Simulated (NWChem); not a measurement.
Isomers of C2H4BNO2, each optimised at PBE0/def2-SVP with NWChem, gas phase unless a solvent is named. Flexible species stand in one conformer each, which need not be the lowest.  Relative energies count from the lowest isomer at each level and are electronic, without zero-point energy, on those geometries.

A: NB1OC=CO1
B: CB(O)N=C=O
C: OB1COC=N1

### Question
Which isomer is lowest, and do the levels agree? Levels: PBE0/def2-SVP; PBE/def2-TZVP; B3LYP/def2-TZVP; CAM-B3LYP/def2-TZVP; PW6B95/def2-TZVP; LDA (Slater exchange, VWN5)/def2-TZVP.

### Answer
They disagree: PBE0/def2-SVP puts B lowest; PBE/def2-TZVP puts B lowest; B3LYP/def2-TZVP puts B lowest; CAM-B3LYP/def2-TZVP puts B lowest; PW6B95/def2-TZVP puts B lowest; LDA (Slater exchange, VWN5)/def2-TZVP puts A lowest.
```tsv
quantity	A	B	C
relative energy, PBE0/def2-SVP (kcal/mol)	0.9	0.0	30.5
relative energy, PBE/def2-TZVP (kcal/mol)	4.3	0.0	31.7
relative energy, B3LYP/def2-TZVP (kcal/mol)	4.8	0.0	34.3
relative energy, CAM-B3LYP/def2-TZVP (kcal/mol)	0.7	0.0	31.4
relative energy, PW6B95/def2-TZVP (kcal/mol)	1.1	0.0	31.1
relative energy, LDA (Slater exchange, VWN5)/def2-TZVP (kcal/mol)	0.0	6.0	31.3
```
